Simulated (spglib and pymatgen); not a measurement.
## DyNbO$_{4}$: a form to analyse

```yaml
crystal:
  lattice:
    - [-2.62635, 2.62635, 5.56170]
    - [2.62635, -2.62635, 5.56170]
    - [2.62635, 2.62635, -5.56170]
  atoms:
    - { symbol: Dy, position: [0.50000, 0.50000, 0.00000] }
    - { symbol: Dy, position: [0.25000, 0.75000, 0.50000] }
    - { symbol: Nb, position: [0.99362, 0.99362, 0.00000] }
    - { symbol: Nb, position: [0.74362, 0.24362, 0.50000] }
    - { symbol: O, position: [0.48672, 0.90671, 0.07653] }
    - { symbol: O, position: [0.65671, 0.08018, 0.91999] }
    - { symbol: O, position: [0.83018, 0.41019, 0.92347] }
    - { symbol: O, position: [0.16019, 0.73672, 0.08001] }
    - { symbol: O, position: [0.26328, 0.34329, 0.42347] }
    - { symbol: O, position: [0.09329, 0.16982, 0.58001] }
    - { symbol: O, position: [0.91982, 0.83981, 0.57653] }
    - { symbol: O, position: [0.58981, 0.51328, 0.41999] }
```

### Question
Write the same structure as an XYZ file.

### Answer

```xyz
12
Lattice="-2.6263 2.6263 5.5617 2.6263 -2.6263 5.5617 2.6263 2.6263 -5.5617" Properties=species:S:1:pos:R:3 pbc="T T T"
Dy     0.0000     0.0000     5.5617
Dy     2.6263     0.0000     2.7809
Nb     0.0000     0.0000    11.0524
Nb     0.0000     2.6263     2.7099
O      1.3040    -0.9020     7.3242
O      0.9020     3.9304    -1.0183
O      1.3223     3.5284     1.7625
O      1.7243    -1.3040     4.5434
O      1.3223     0.9020     1.0183
O      1.7243     1.3223    -1.7625
O      1.3040     1.7243     6.5801
O      0.9020     1.3040     3.7992
```

Coordinates from mp-1440576 of the Materials Project (computed, not measured). Worked out with spglib and pymatgen to 0.01 Å.
